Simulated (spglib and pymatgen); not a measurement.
# Er$_{2}$(Ga$_{3}$Co)$_{3}$: one structure

```yaml
crystal:
  lattice:
    - [6.26532, -3.63684, 0.00000]
    - [6.26532, 3.63684, 0.00000]
    - [0.00000, 0.00000, 9.30752]
  atoms:
    - { symbol: Er, position: [0.16872, 0.50288, 0.75000] }
    - { symbol: Er, position: [0.83128, 0.49712, 0.25000] }
    - { symbol: Er, position: [0.50288, 0.16872, 0.25000] }
    - { symbol: Er, position: [0.49712, 0.83128, 0.75000] }
    - { symbol: Ga, position: [0.04951, 0.16375, 0.75000] }
    - { symbol: Ga, position: [0.95049, 0.83625, 0.25000] }
    - { symbol: Ga, position: [0.16375, 0.04951, 0.25000] }
    - { symbol: Ga, position: [0.83625, 0.95049, 0.75000] }
    - { symbol: Ga, position: [0.37775, 0.62225, 0.25000] }
    - { symbol: Ga, position: [0.62225, 0.37775, 0.75000] }
    - { symbol: Ga, position: [0.83434, 0.16566, 0.05863] }
    - { symbol: Ga, position: [0.16566, 0.83434, 0.94137] }
    - { symbol: Ga, position: [0.16566, 0.83434, 0.55863] }
    - { symbol: Ga, position: [0.83434, 0.16566, 0.44137] }
    - { symbol: Ga, position: [0.16563, 0.50087, 0.07152] }
    - { symbol: Ga, position: [0.83437, 0.49913, 0.92848] }
    - { symbol: Ga, position: [0.83437, 0.49913, 0.57152] }
    - { symbol: Ga, position: [0.16563, 0.50087, 0.42848] }
    - { symbol: Ga, position: [0.50087, 0.16563, 0.92848] }
    - { symbol: Ga, position: [0.49913, 0.83437, 0.07152] }
    - { symbol: Ga, position: [0.49913, 0.83437, 0.42848] }
    - { symbol: Ga, position: [0.50087, 0.16563, 0.57152] }
    - { symbol: Co, position: [0.17103, 0.17103, 0.00000] }
    - { symbol: Co, position: [0.82897, 0.82897, 0.00000] }
    - { symbol: Co, position: [0.82897, 0.82897, 0.50000] }
    - { symbol: Co, position: [0.17103, 0.17103, 0.50000] }
    - { symbol: Co, position: [0.50000, 0.50000, 0.50000] }
    - { symbol: Co, position: [0.50000, 0.50000, 0.00000] }
```

Write the same structure as an XYZ file.


```xyz
28
Lattice="6.2653 -3.6368 0.0000 6.2653 3.6368 0.0000 0.0000 0.0000 9.3075" Properties=species:S:1:pos:R:3 pbc="T T T"
Er     4.2078     1.2153     6.9806
Er     8.3229    -1.2153     2.3269
Er     4.2078    -1.2153     2.3269
Er     8.3229     1.2153     6.9806
Ga     1.3361     0.4155     6.9806
Ga    11.1945    -0.4155     2.3269
Ga     1.3361    -0.4155     2.3269
Ga    11.1945     0.4155     6.9806
Ga     6.2653     0.8892     2.3269
Ga     6.2653    -0.8892     6.9806
Ga     6.2653    -2.4319     0.5457
Ga     6.2653     2.4319     8.7618
Ga     6.2653     2.4319     5.1995
Ga     6.2653    -2.4319     4.1081
Ga     4.1758     1.2192     0.6657
Ga     8.3548    -1.2192     8.6418
Ga     8.3548    -1.2192     5.3194
Ga     4.1758     1.2192     3.9881
Ga     4.1758    -1.2192     8.6418
Ga     8.3548     1.2192     0.6657
Ga     8.3548     1.2192     3.9881
Ga     4.1758    -1.2192     5.3194
Co     2.1431     0.0000     0.0000
Co    10.3875     0.0000     0.0000
Co    10.3875     0.0000     4.6538
Co     2.1431     0.0000     4.6538
Co     6.2653     0.0000     4.6538
Co     6.2653     0.0000     0.0000
```

Structure: Materials Project mp-866685, relaxed with DFT. Worked out with spglib and pymatgen to 0.01 Å.
